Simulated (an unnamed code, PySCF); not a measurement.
Process, species as SMILES: CCCO[SiH2]N + 5 [H][H] (H2) → 3 C (CH4) + N (NH3) + O (H2O) + [SiH4] (SiH4)
Structures are relaxed separately at B3LYP-D3(BJ)/def2-TZVP in the unnamed code, one conformer each, not searched for the lowest. Frequencies are from the unnamed code or PySCF.
Geometry of the first species:
```
C
H 1 1.0979
H 1 1.0979 2 107.30
O 1 1.4215 2 110.03 3 119.69
C 1 1.5175 2 109.88 3 -119.43
H 5 1.0930 1 108.45 2 -63.32
H 5 1.0930 6 106.70 1 116.64
C 5 1.5258 6 110.41 7 120.01
H 8 1.0907 5 111.11 6 -58.88
H 8 1.0927 9 107.63 5 -122.12
H 8 1.0927 9 107.63 10 -115.76
Si 4 1.6499 1 123.46 2 -59.01
N 12 1.7063 4 112.50 1 180.00
H 13 1.0076 12 120.85 4 73.98
H 13 1.0076 14 111.21 12 150.76
H 12 1.4828 4 108.67 1 60.32
H 12 1.4828 16 110.78 4 119.32
```

Property: energy of full hydrogenation (enthalpy at 298 K, with B3LYP-D3(BJ) rigid-rotor harmonic-oscillator terms), in kJ/mol. Cores are frozen in the correlated levels unless marked. Spin-orbit coupling is left out. No relativistic terms. CBS marks a two-point X^-3 extrapolation of the correlation energy; Hartree-Fock from the larger set.

```
level             program  energy of full hydrogenation (kJ/mol)
----------------  -------  -------------------------------------
HF/cc-pV(D+d)Z    unnamed                                 -157.5
BHLYP/def2-TZVPD  unnamed                                 -106.5
```

Task: Predict the CCSD(T)/CBS(cc-pV(T+d)Z,cc-pV(Q+d)Z) result (unnamed code).

Result: -68.9 kJ/mol, so BHLYP/def2-TZVPD differs from it by -37.6 kJ/mol.
